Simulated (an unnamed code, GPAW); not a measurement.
# Ta2NCl2 MXene bilayer, AA in an electric field, part 2 of 2

How does Ta2NCl2 MXene bilayer, AA screen a perpendicular field?

GPAW 26.7.0 and the unnamed code; unnamed-code plane waves; layer without images along its normal, relaxation of atoms and in-plane cell, with D3(BJ) dispersion (the session's first sound run).

So far. Step 5 (In a field): The dipole is now -0.0782 e Å, against 2.0e-5 in the run without a field. Step 8 (Field on): The dipole is now 0.0783 e Å, against 2.0e-5 in the run without a field.

## Step 9: Field on (continued)

The electrostatic potential energy of an electron (without an applied field's), less the Fermi level, planar mean oscillates, so the rows of the table below give means over windows of 1 Å about each position, cut where the curve ends. Its maxima inside the range that stand out by 2 % of the span (Å: eV): 1.1: 5.38, 7.7: -3.79, 9.8: -7.07, 10.6: -7.15, 12.6: -4.82, 14.9: 2.90, 17.3: -5.75, 19.2: -8.86, 20.2: -9.09, 22.1: -6.62. Its minima: 7.0: -21.0, 8.9: -24.8, 10.2: -13.4, 11.6: -25.4, 13.4: -22.1, 16.4: -22.7, 18.3: -26.8, 19.7: -15.3, 21.0: -27.3, 22.9: -24.1.

Electrostatic potential energy of an electron (without an applied field's), less the Fermi level, planar mean against z; means over each step:

```csv
z (Å),"electrostatic potential energy of an electron (without an applied field's), less the Fermi level, planar mean (eV)"
0,4.71
1,5.38
2,5.38
3,5.38
4,5.37
5,5.26
6,2.39
7,-14.2
8,-7.92
9,-19.8
10,-9.88
11,-14.0
12,-16.1
13,-12.3
14,-5.90
15,2.51
16,-9.38
17,-11.2
18,-19.6
19,-13.8
20,-12.1
21,-22.8
22,-9.75
23,-16.5
24,-2.6e-4
25,1.78
26,1.85
27,1.85
28,1.85
29,1.86
```

The dipole is now 0.156 e Å, against 2.0e-5 in the run without a field.

## Step 10: Field on

The input, run.py:

```python
import json
import numpy as np
from ase import Atoms
from gpaw import GPAW, PW
from gpaw.external import ConstantElectricField

slab = Atoms(
    ['Cl', 'Ta', 'N', 'Ta', 'Cl', 'Cl', 'Ta', 'N', 'Ta', 'Cl'],
    positions=[
        [-0.00000, 1.75728, 7.00000],
        [1.52185, 0.87864, 8.84817],
        [-0.00000, 0.00000, 10.20568],
        [-0.00000, 1.75728, 11.56162],
        [1.52185, 0.87864, 13.40305],
        [-0.00000, 1.75728, 16.46662],
        [1.52185, 0.87864, 18.30805],
        [0.00000, -0.00000, 19.66399],
        [-0.00000, 1.75728, 21.02150],
        [1.52185, 0.87864, 22.86967]],
    cell=[[3.04371, -0.0, -0.0], [-1.52185, 2.63593, -0.0], [-0.0, -0.0, 29.8697]],
    pbc=[True, True, False],
    magmoms=[0.0, 1.0, 0.0, 1.0, 0.0, -0.0, -1.0, -0.0, -1.0, -0.0])

slab.calc = GPAW(mode=PW(500), xc='PBE', kpts={'size': (12, 12, 1), 'gamma': True},
                 occupations={'name': 'fermi-dirac', 'width': 0.05}, nbands='140%',
                 convergence={'density': 1e-05}, maxiter=200,
                 poissonsolver={'dipolelayer': 'xy'},
                 external=ConstantElectricField(0.3, [0, 0, 1]),
                 symmetry={'tolerance': 1e-3}, txt='slab.txt')
result = {}
energy = slab.get_potential_energy()
fermi = slab.calc.get_fermi_level()
v = slab.calc.get_electrostatic_potential().mean((0, 1)) - fermi
n = slab.calc.get_pseudo_density().mean((0, 1))
L = slab.cell[2, 2]
z = np.arange(len(v)) * L / len(v)
low, high = slab.positions[:, 2].min(), slab.positions[:, 2].max()
below, above = np.interp([low - 4.8, high + 4.8], z, v)
slopes = [np.interp(x, z, np.gradient(v, z)) for x in (low - 4.8, high + 4.8)]
eps = np.array([[slab.calc.get_eigenvalues(k, s) for k in range(len(slab.calc.get_ibz_k_points()))]
                for s in range(slab.calc.get_number_of_spins())]) - fermi
top, bottom = eps[eps < 0].max(), eps[eps > 0].min()
dipole = slab.get_dipole_moment()[2]
print(f'energy {energy:.4f} eV, Fermi level {fermi:.4f} eV, dipole {dipole:.5f} e A')
print(f'potential 4.8 A off the faces, from the Fermi level: lower {below:.4f} eV, upper {above:.4f} eV')
print(f'slope of the potential there: lower {slopes[0]:.5f}, upper {slopes[1]:.5f} eV/A')
print(f'nearest levels on the mesh: {top:.4f} and {bottom:.4f} eV')
print('magnetic moment', round(slab.get_magnetic_moment(), 3))
result.update(energy=energy, fermi=fermi, dipole=dipole, below=below, above=above, slopes=slopes, edges=[top, bottom],
              z=z.tolist(), v=v.tolist(), n=n.tolist(), positions=slab.positions.tolist(),
              forces=slab.get_forces(apply_constraint=False).tolist(), moments=slab.get_magnetic_moments().tolist())
json.dump(result, open('result.json', 'w'))
```

Started as:

```sh
> OMP_NUM_THREADS=1 OPENBLAS_NUM_THREADS=1 python run.py
```

The electrostatic potential energy of an electron (without an applied field's), less the Fermi level, planar mean oscillates, so the rows of the table below give means over windows of 1 Å about each position, cut where the curve ends. Its maxima inside the range that stand out by 2 % of the span (Å: eV): 1.5: 6.27, 7.7: -3.08, 9.8: -6.55, 10.6: -6.72, 12.6: -4.59, 14.9: 2.90, 17.3: -5.98, 19.2: -9.29, 20.2: -9.62, 22.1: -7.33. Its minima: 7.0: -20.2, 8.9: -24.2, 10.2: -12.9, 11.6: -25.1, 13.4: -21.9, 16.4: -22.8, 18.3: -27.1, 19.7: -15.8, 21.0: -27.9, 22.9: -24.9.

Table of electrostatic potential energy of an electron (without an applied field's), less the Fermi level, planar mean by z; means over each step:

z (Å), electrostatic potential energy of an electron (without an applied field's), less the Fermi level, planar mean (eV) and a bar from the least value:
```
        0        5.3 #############################
        1        6.3 ##############################
        2        6.3 ##############################
        3        6.3 ##############################
        4        6.3 ##############################
        5        6.1 ##############################
        6        3.2 ###########################
        7      -13.4 ##########
        8       -7.2 ################
        9      -19.2 ####
       10       -9.4 ##############
       11      -13.6 ##########
       12      -15.8 ########
       13      -12.2 ###########
       14       -5.8 ##################
       15        2.5 ##########################
       16       -9.5 ##############
       17      -11.4 ############
       18      -19.9 ####
       19      -14.2 #########
       20      -12.6 ###########
       21      -23.4 
       22      -10.5 #############
       23      -17.3 ######
       24       -0.9 #######################
       25        0.9 #########################
       26        1.0 #########################
       27        1.0 #########################
       28        1.0 #########################
       29        1.0 #########################
```

The dipole is now 0.235 e Å, against 2.0e-5 in the run without a field.

## Step 11: The series

The members are put on one axis.

This step: induced dipole against applied field (GPAW 26.7.0).

Dipole along the normal against field:

```csv
field (V/Å),dipole along the normal (e·Å)
-0.200,-0.157
-0.100,-0.0782
-0.050,-0.0391
0.000,2.0e-5
0.050,0.0391
0.100,0.0783
0.200,0.156
0.300,0.235
```

## Step 12: Outcome

```yaml
work_function_both_faces: 3.61 eV
dipole_along_the_normal: 2.0e-5 e Å, near the numerical noise
induced_dipole_per_field: 0.783 e Å per V/Å
out_of_plane_polarisability_per_area_alpha_eps_0_a: 17.7 Å
```

The field induces 0.783 e Å per V/Å, a polarisable thickness α/(ε0 A) of 17.7 Å beside 15.9 Å between the outermost nuclei. A perfect conductor would give the distance between its two image planes; a dielectric of thickness t gives t(1 - 1/ε). The induced dipole is linear in the field over this range. The starting lattice was a guess from atomic radii; the relaxation moved it by -4 %. The layers' spacing was relaxed with a D3(BJ) dispersion term, which the later single points do not need. One magnetic start was tried; another order may lie lower. The layer's cell and atoms come from the relaxation; spin-orbit coupling and temperature are left out.

[Logs are printed without paths, hosts, clocks, repeated set-up lines and the standing remarks that a program may print on its own settings, such as how far it seeks lower states.]

[Hosts, paths, dates, database ids (printed as entryN), source tags and the programs' standing remarks are cut or masked in the printed files.]
